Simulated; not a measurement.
## CdSe structure problem

CdSe is modelled in the cubic space group Pm-3m (No. 221), the CsCl type structure, Pearson symbol cP2. Cell: a = b = c = 3.5303 Å, α = β = γ = 90.00°. Cd on 1a is surrounded by 8 Se at 3.057 Å (cubic). Se on 1b sees 8 Cd at 3.057 Å (cubic). (Neighbours: up to the widest gap in distance over summed covalent radii, below 1.35, at either atom; cation-cation and far metal-metal contacts left out.)

Task: List the strongest reflections for Co Kα radiation (λ = 1.79026 Å).

Result: Simulated powder pattern, Co Kα, λ = 1.79026 Å (kinematic, ideal powder, no thermal factors, no anomalous dispersion; the 30 strongest lines at most, above 1 %, up to 2θ = 90°):

```json
[
 {"2θ (°)": "29.38", "d (Å)": "3.530", "I/Imax (%)": "4.2", "hkl": "(100)"},
 {"2θ (°)": "42.03", "d (Å)": "2.496", "I/Imax (%)": "100", "hkl": "(110)"},
 {"2θ (°)": "52.10", "d (Å)": "2.038", "I/Imax (%)": "1.2", "hkl": "(111)"},
 {"2θ (°)": "60.94", "d (Å)": "1.765", "I/Imax (%)": "17", "hkl": "(200)"},
 {"2θ (°)": "69.08", "d (Å)": "1.579", "I/Imax (%)": "1.4", "hkl": "(210)"},
 {"2θ (°)": "76.79", "d (Å)": "1.441", "I/Imax (%)": "35", "hkl": "(211)"}
]
```

Cell and atoms are relaxed ones (r2SCAN, not spin-polarised, no dispersion term). This is a model phase: the elements were set into a structure type, and it need not exist. Analysis: spglib and pymatgen, 0.01 Å.
